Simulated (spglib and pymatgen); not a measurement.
Total pair distribution g(r) of the ideal crystal, all pairs weighted alike, broadened by a Gaussian of σ = 0.08 Å:

(r (Å), g(r)): (2.1, 0.00); (2.2, 0.01); (2.3, 0.20); (2.4, 1.36); (2.5, 1.97); (2.6, 0.60); (2.7, 0.04); (2.8, 0.00); (2.9, 0.00); (3.0, 0.00); (3.1, 0.00); (3.2, 0.08); (3.3, 0.73); (3.4, 1.75); (3.5, 1.75); (3.6, 1.99); (3.7, 2.20); (3.8, 2.47); (3.9, 2.06); (4.0, 1.23); (4.1, 1.89); (4.2, 2.24); (4.3, 1.35); (4.4, 0.58); (4.5, 0.49); (4.6, 0.83); (4.7, 0.59); (4.8, 0.79); (4.9, 1.47); (5.0, 1.56); (5.1, 1.21); (5.2, 0.98); (5.3, 0.61); (5.4, 0.29); (5.5, 0.04); (5.6, 0.00); (5.7, 0.05); (5.8, 0.33); (5.9, 0.80); (6.0, 0.96)

Task: Which structure gives this pair distribution?
A) RbMnO4, Pnma (No. 62), a = 9.4982 Å, b = 5.6437 Å, c = 7.5893 Å, α = β = γ = 90.00°
B) RbMnF4, P2₁/c (No. 14), a = 6.0157 Å, b = 7.7565 Å, c = 7.8022 Å, α = γ = 90.00°, β = 90.82°
C) Rb3MnBr5, I4/mcm (No. 140), a = b = 9.2576 Å, c = 15.1998 Å, α = β = γ = 90.00°
D) Rb2Mn3Se4, Ibam (No. 72), a = 6.2046 Å, b = 11.8567 Å, c = 14.2410 Å, α = β = γ = 90.00°

Result: C, Rb3MnBr5, I4/mcm (No. 140), a = b = 9.2576 Å, c = 15.1998 Å, α = β = γ = 90.00°

Other candidates: RbMnO4, DFT-relaxed, Materials Project mp-18301; Rb2Mn3Se4, DFT-relaxed, Materials Project mp-4052; RbMnF4, DFT-relaxed, Materials Project mp-553981.

Structure: Materials Project mp-1209364, relaxed with DFT. (spglib and pymatgen; tolerance 0.01 Å.)
